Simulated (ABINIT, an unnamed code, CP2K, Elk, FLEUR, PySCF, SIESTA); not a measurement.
# KCl (P1, 2 atoms in the cell) computed with different codes at matched settings

Self-consistent single point.

```xyz
2
Lattice="0.0000 3.1419 3.1419 3.1419 0.0000 3.1419 3.1419 3.1419 0.0000" Properties=species:S:1:pos:R:3 pbc="T T T"
K     -0.0020    -0.0037    -0.0041
Cl     3.1439     3.1456     3.1460
```

Shared settings, as the unnamed code writes them: kpoints.mp_grid.grid = 5 5 5; scf.occupations.method = fixed. Potentials and cutoffs stand in the table.

```
code                                                                                                                       model  gap on the mesh (eV)           cutoff
------  ------------------------------------------------------------------------------------------------------------------------  --------------------  ---------------
CP2K                                        LDA (Pade form), GPW, DZVP-MOLOPT-SR-GTH basis, GTH-PADE potentials (GTH_POTENTIALS)                 4.776      grid 500 Ry
unnamed                                                                              LDA (PW92), default PAW files made with PBE                 4.757          30.9 Ry
PySCF                  LDA, Gaussian basis gth-dzvp-molopt-sr, GTH pseudopotentials gth-pade, FFT density fitting with multigrid                 4.781       grid 60 Ha
SIESTA  LDA PW92, numerical atomic orbitals TZP, PseudoDojo LDA standard norm-conserving potentials (rewritten from UPF to PSML)                 4.607      grid 400 Ry
ABINIT                                           LDA (PW92), norm-conserving pseudopotentials (PseudoDojo nc-sr-04 LDA standard)                 4.759           980 eV
FLEUR                                               LDA (Perdew-Zunger), all-electron FLAPW (FLEUR), scalar-relativistic valence                 4.881  Kmax 3.8 1/bohr
Elk                        LDA (PW92), all-electron FP-LAPW, Elk's shipped species files, APW+lo basis with extra local orbitals                 4.762       rgkmax 7.5
```

Gaps are read on the mesh.

The spread over the programs that give each value: gap on the mesh within 0.274 eV.

CP2K, PySCF and SIESTA use small atom-centred bases, whose incompleteness enters pressures, forces and empty levels differently from a plane-wave cutoff. FLEUR and Elk treat all electrons, but the usual bases taken here (sphere radii, linearisation, local orbitals, empty states) were not tested for convergence, so the values are no reference for the others. In the gap, SIESTA (by 0.151) and FLEUR (by 0.123) lie more than 0.12 eV from the median of the plane-wave programs.

The starting cell comes from a database of computed structures (which also holds hypothetical and non-ambient phases and stackings), without a prior relaxation at this level. Its atoms were displaced at random from the sites of space group no. 225.

Left out of this page: GPAW (unsound by tests on forces, stress, charge or solver warnings).

Keys are those of the unnamed code.
